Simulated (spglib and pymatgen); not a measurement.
```
NbMoS4
1.0
    5.70307     0.00000     0.00000
    0.00000     3.28607     0.00000
   -1.92427     0.00000     6.24796
Nb Mo S
1 1 4
Direct
  0.49464   0.50000   0.99907
  0.00358   0.00000   0.99925
  0.41183   0.00000   0.24900
  0.92128   0.50000   0.24256
  0.75732   0.50000   0.75622
  0.24335   0.00000   0.74989
```

Give the reciprocal lattice vectors (with 2π) and the volume of the Brillouin zone.

rows in 1/Å:
```
1.1017  0.0000  0.3393
0.0000  1.9121  0.0000
0.0000  0.0000  1.0056
```

Zone volume 2.118 Å⁻³.

Reduce the Γ-centred 8×13×7 Monkhorst–Pack mesh by symmetry and time reversal: how many points are left?

203 of 728.

The structure is the DFT-relaxed one (GGA, GGA+U or r2SCAN) of Materials Project entry mp-1220404. By spglib and pymatgen, symprec 0.01 Å.
